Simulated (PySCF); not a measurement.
Gas-phase reaction: 3 WO2F2 = 2 WO3 + WF6

Energies from PySCF, thermal terms from the rigid-rotor harmonic-oscillator model, ideal gas at 1 bar. † marks an energy on the PBE0/def2-TZVP geometry and frequencies. MP2 and CCSD(T) freeze the core. All species are closed-shell singlets. B3LYP is the form with VWN-RPA correlation. W: scalar-relativistic def2 core potential, no spin-orbit coupling. WO2F2: computed as isolated molecules; such fragments, hydroxides, amides, oligomers or adducts are transient or little studied in the gas. MP2 isn't extrapolated to the basis-set limit; its ΔH°(298 K) is 603.1 kJ in def2-SVP and 617.7 kJ in def2-TZVPP. CCSD(T) isn't extrapolated to the basis-set limit. The harmonic model lacks anharmonicity and excited electronic states, which grow with temperature; levels with a mode under 35 cm⁻¹ are left out. Warning, large T1 diagnostic: WF6, WO2F2, WO3 (CCSD(T)/def2-SVP†).

```tsv
level	ΔE electronic, kJ	ΔH°(298 K), kJ	ΔS°(298 K), J/K	ΔG°(1200 K), kJ
B3LYP/def2-TZVP†	589	588	-33	627
BLYP/def2-TZVP†	556	555	-33	594
CCSD(T)/def2-SVP†	594	593	-33	632
HF/def2-TZVP†	689	687	-33	726
MP2/def2-SVP†	604	603	-33	642
MP2/def2-TZVPP†	619	618	-33	657
PBE/def2-TZVP†	551	550	-33	589
PBE0/def2-SVP†	579	577	-33	616
ωB97M-V/def2-TZVP†	610	609	-33	648
ωB97X-V/def2-TZVP†	618	617	-33	656
```
ΔH° is lowest at PBE/def2-TZVP† and highest at HF/def2-TZVP†. No reference value is set beside these.
